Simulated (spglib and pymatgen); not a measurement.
## Cs₂NaTiF₆ in P-3m1

Space group P-3m1 (No. 164); a = b = 6.418 Å, c = 15.250 Å, α = β = 90.00°, γ = 120.00°

| atom | site | symmetry | x | y | z |
|---|---|---|---|---|---|
| Cs | 2d | 3m. | 0.3333 | 0.6667 | 0.0884 |
| Cs | 2c | 3m. | 0.0000 | 0.0000 | 0.2485 |
| Cs | 2d | 3m. | 0.3333 | 0.6667 | 0.3945 |
| Na | 2d | 3m. | 0.6667 | 0.3333 | 0.3572 |
| Na | 1a | -3m. | 0.0000 | 0.0000 | 0.0000 |
| Ti | 2d | 3m. | 0.6667 | 0.3333 | 0.1601 |
| Ti | 1b | -3m. | 0.0000 | 0.0000 | 0.5000 |
| F | 6i | .m. | 0.3632 | 0.1816 | 0.0891 |
| F | 6i | .m. | 0.5226 | 0.0453 | 0.2394 |
| F | 6i | .m. | 0.3016 | 0.1508 | 0.4276 |

**Question.** How many optical modes are there at Γ, of which symmetry, and which show in IR and Raman spectra?

**Answer.** Point group -3m, 30 atoms in the primitive cell, 90 modes. Γ = 11A1g + 3A2g + 14Eg + 3A1u + 13A2u + 16Eu. Acoustic: A2u + Eu. IR active: 12A2u + 15Eu. Raman active: 11A1g + 14Eg. Silent: 3A2g + 3A1u. (Labels as in phonopy's character tables, standard setting.)

**Question.** Can this crystal be polar, piezoelectric or chiral, and how many independent tensor components has it?

**Answer.** 
- Point group: -3m
- Centre of inversion: yes
- Chiral (Sohncke) group: no
- Spontaneous polarisation: forbidden
- Dielectric tensor: 2 independent; non-zero ε11, ε22, ε33
- Piezoelectric tensor: all zero
- Elastic tensor: 6 independent; non-zero C11, C12, C13, C14, C22, C23, C24, C33, C44, C55, C56, C66

(Cartesian frame: a along x, b in the xy plane; Voigt indices.)

Coordinates from mp-562050 of the Materials Project (computed, not measured). By spglib and pymatgen, symprec 0.01 Å.
